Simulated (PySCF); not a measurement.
Gas-phase reaction: TiCl2(OH)2 ⇌ TiO2 + Cl2 + H2

Energies from PySCF (xtb for GFN2), thermal terms from the rigid-rotor harmonic-oscillator model, ideal gas at 1 bar. † marks an energy on the PBE0/def2-TZVP geometry and frequencies; other levels use their own. CCSD(T) freezes the core. 6-31G* has spherical d functions here. All species are closed-shell singlets. TiCl2(OH)2: computed as isolated molecules; such fragments, hydroxides, amides, oligomers or adducts are transient or little studied in the gas. CCSD(T) isn't extrapolated to the basis-set limit. Warning, large T1 diagnostic: TiCl2(OH)2, TiO2 (CCSD(T)/def2-SVP†). Warning, point group unlike the PBE0 one: TiCl2(OH)2 (GFN2-xTB).

| level | ΔH°(298 K), kJ |
|---|---|
| CCSD(T)/def2-SVP† | 746 |
| GFN2-xTB | 929 |
| HF/6-31G* | 841 |
| HF/def2-TZVP† | 876 |
| PBE/def2-TZVP† | ___ |
| PBE0/def2-SVP† | ___ |
| r2SCAN/def2-TZVP† | ___ |
| LDA/def2-TZVP† | ___ |
| ωB97X-V/def2-TZVP† | 749 |

Problem. Complete the blanks.

Solution. 
- PBE/def2-TZVP†, ΔH°(298 K), kJ: 692
- PBE0/def2-SVP†, ΔH°(298 K), kJ: 780
- r2SCAN/def2-TZVP†, ΔH°(298 K), kJ: 751
- LDA/def2-TZVP†, ΔH°(298 K), kJ: 769
